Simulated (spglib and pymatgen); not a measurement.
```cif
data_Ge4Pd4S12
_chemical_formula_sum 'Ge4 Pd4 S12'
_space_group_name_H-M_alt 'C2/m'
_space_group_IT_number 12
_space_group_name_Hall '-C 2y'
_cell_length_a 14.76063
_cell_length_b 3.47152
_cell_length_c 9.32124
_cell_angle_alpha 90.000
_cell_angle_beta 107.211
_cell_angle_gamma 90.000
loop_
_space_group_symop_operation_xyz
  'x, y, z'
  '-x, -y, -z'
  '-x, y, -z'
  'x, -y, z'
  'x+1/2, y+1/2, z'
  '-x+1/2, -y+1/2, -z'
  '-x+1/2, y+1/2, -z'
  'x+1/2, -y+1/2, z'
loop_
_atom_site_label
_atom_site_type_symbol
_atom_site_symmetry_multiplicity
_atom_site_Wyckoff_symbol
_atom_site_fract_x
_atom_site_fract_y
_atom_site_fract_z
_atom_site_occupancy
Ge1 Ge 4 i 0.08411 0.00000 0.30071 1
Pd1 Pd 4 i 0.39003 0.00000 0.02915 1
S1 S 4 i 0.37246 0.00000 0.54363 1
S2 S 4 i 0.17108 0.00000 0.14048 1
S3 S 4 i 0.07386 0.00000 0.79498 1
```

Q: Describe the stacking of atomic layers parallel to (010) and the surface mesh of an ideal cut.

A: Surface mesh 9.321 Å × 14.761 Å, angle 107.2°, area 131.43 Å². The stacking repeats (up to a lateral shift) every 1.736 Å. Layers (atoms within 0.1 Å grouped), per mesh:

```json
[
 {"layer": "1", "height (Å)": "0.00", "atoms": "Ge2 Pd2 S6", "gap to next (Å)": "1.74"}
]
```

Structure: Materials Project mp-541785, relaxed with DFT. By spglib and pymatgen, symprec 0.01 Å.
